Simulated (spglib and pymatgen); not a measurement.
Space group I4/mmm (No. 139); a = b = 4.003 Å, c = 21.014 Å, α = β = γ = 90.00°

```csv
atom,site,symmetry,x,y,z
K,4e,4mm,0.0000,0.0000,0.3154
K,2b,4/mmm,0.0000,0.0000,0.5000
Ni,4e,4mm,0.0000,0.0000,0.0955
F,2a,4/mmm,0.0000,0.0000,0.0000
F,8g,2mm.,0.0000,0.5000,0.0945
F,4e,4mm,0.0000,0.0000,0.1905
```

List all atoms of the conventional cell.

24 atoms, in fractional coordinates:

```json
[
 {"atom": "K", "x": "0.0000", "y": "0.0000", "z": "0.3154"},
 {"atom": "K", "x": "0.0000", "y": "0.0000", "z": "0.6846"},
 {"atom": "K", "x": "0.5000", "y": "0.5000", "z": "0.1846"},
 {"atom": "K", "x": "0.5000", "y": "0.5000", "z": "0.8154"},
 {"atom": "K", "x": "0.0000", "y": "0.0000", "z": "0.5000"},
 {"atom": "K", "x": "0.5000", "y": "0.5000", "z": "0.0000"},
 {"atom": "Ni", "x": "0.0000", "y": "0.0000", "z": "0.0955"},
 {"atom": "Ni", "x": "0.0000", "y": "0.0000", "z": "0.9045"},
 {"atom": "Ni", "x": "0.5000", "y": "0.5000", "z": "0.4045"},
 {"atom": "Ni", "x": "0.5000", "y": "0.5000", "z": "0.5955"},
 {"atom": "F", "x": "0.0000", "y": "0.0000", "z": "0.0000"},
 {"atom": "F", "x": "0.5000", "y": "0.5000", "z": "0.5000"},
 {"atom": "F", "x": "0.0000", "y": "0.5000", "z": "0.0945"},
 {"atom": "F", "x": "0.0000", "y": "0.5000", "z": "0.4055"},
 {"atom": "F", "x": "0.0000", "y": "0.5000", "z": "0.5945"},
 {"atom": "F", "x": "0.0000", "y": "0.5000", "z": "0.9055"},
 {"atom": "F", "x": "0.5000", "y": "0.0000", "z": "0.0945"},
 {"atom": "F", "x": "0.5000", "y": "0.0000", "z": "0.4055"},
 {"atom": "F", "x": "0.5000", "y": "0.0000", "z": "0.5945"},
 {"atom": "F", "x": "0.5000", "y": "0.0000", "z": "0.9055"},
 {"atom": "F", "x": "0.0000", "y": "0.0000", "z": "0.1905"},
 {"atom": "F", "x": "0.0000", "y": "0.0000", "z": "0.8095"},
 {"atom": "F", "x": "0.5000", "y": "0.5000", "z": "0.3095"},
 {"atom": "F", "x": "0.5000", "y": "0.5000", "z": "0.6905"}
]
```

The structure is the DFT-relaxed one (GGA, GGA+U or r2SCAN) of Materials Project entry mp-560449. Analysis: spglib and pymatgen, 0.01 Å.
